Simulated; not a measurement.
The program is run on ZrIr (P4/mmm, 2 atoms in the cell), and the run fails. The aim is a self-consistent single point with DFT, PBEsol, plane waves, default PAW files made with PBE.

Cell that was meant: a = 3.0856 Å, b = 3.0856 Å, c = 3.6041 Å, α = 90.00°, β = 90.00°, γ = 90.00°.

Part of the input:

Input for the program:
```yaml
  atoms:
    - { symbol: Zr, position: [0.500000, 0.500000, 0.500000] }
    - { symbol: Ir, position: [0.000000, 0.000000, 0.000000] }
basis:
  ecutwfc: 60
kpoints:
  mp_grid: { grid: [11, 11, 9] }
hamiltonian:
```

The program printed (abridged):

```
SCF iter   1: F=—  HF=-15584.477453 eV  |F-HF|=—  |Δ(HF+E_count)|=         —  Δρ=9.60e-1  dr2=3.38e2  ethr=1.77e-3  ⟨swp⟩=1.0  Hψ=3787  notcnv=0
all-band conjugate gradients solve this SCF's bands
preconditioner: auto → none
SCF iter   2: F=—  HF=-15459.814167 eV  |F-HF|=—  |Δ(HF+E_count)|=    1.25e2  S|Δr|=    0.00e0  Δρ=6.69e-1  dr2=1.68e2  ethr=1.77e-3  ⟨swp⟩=2.1  Hψ=4781  notcnv=0  defer=27
   [... lines left out ...]
SCF iter   9: F=—  HF=-15334.622606 eV  |F-HF|=—  |Δ(HF+E_count)|=   2.48e-6  S|Δr|=    0.00e0  Δρ=6.67e-5  dr2=1.05e-6  ethr=2.26e-8  ⟨swp⟩=1.0  Hψ=1982  notcnv=0  defer=17
SCF iter  10: F=—  HF=-15334.622606 eV  |F-HF|=—  |Δ(HF+E_count)|=   3.88e-7  S|Δr|=    0.00e0  Δρ=2.60e-5  dr2=1.63e-7  ethr=3.63e-9  ⟨swp⟩=1.1  Hψ=1980  notcnv=0  defer=17
SCF iter  11: F=-15334.622606 eV  HF=-15334.622606 eV  |F-HF|=1.16e-9  |Δ(HF+E_count)|=   6.72e-8  S|Δr|=    0.00e0  Δρ=3.23e-6  dr2=2.44e-9  ethr=3.45e-10  ⟨swp⟩=4.6  Hψ=5530  notcnv=0
Error: refused after 11 iterations: one_centre_occupation = 2.45e0 (threshold 2.00e0); read on the Ir atom at site 1 (counted from 0), in its partial waves of l = 1. The loop had accepted its state. The figure is how many electrons the atom's PAW partial-wave expansion lays in one spin orbital inside its sphere. Of a state that the partial waves describe, at an atom whose sphere does not reach far into another's, it is at most what a level can hold: about one, and more with the corrected tetrahedra; the threshold leaves room over one. Most likely the run has filled a ghost state, a level that the dataset's projectors bind and the atom lacks (a dataset that is sound under one [...]
```

Q: What caused this, and what should be changed?

A: The fault is this: a cutoff meant in Ry typed as a bare number, read as eV. A bare number is read in the key's own unit, and eV, Ry (13.6 eV) and Ha (27.2 eV) lie far apart, so the setting ends up far from the one that was meant. To fix it, convert the value to the unit that the key expects. The run ended without a result after 11 iterations.

The sound input it was made from differs as follows (other fixes are possible):
```diff
-basis:
-  ecutwfc: 60
```

With that input, the run converged in 5 iterations: free energy E − TS (on the zero of these files) -15929.2211 eV; Fermi level (on the code's own zero) 20.18 eV; pressure 1.68 GPa (DFT, PBEsol, plane waves, default PAW files made with PBE).

On the sound input: the starting cell comes from a database of computed structures (which also holds hypothetical and non-ambient phases and stackings), without a prior relaxation at this level. Its lattice was rescaled by a random factor within 2.5 % of one. Spin polarisation is off. The program's pressure includes its estimate of the finite-basis (Pulay) stress.
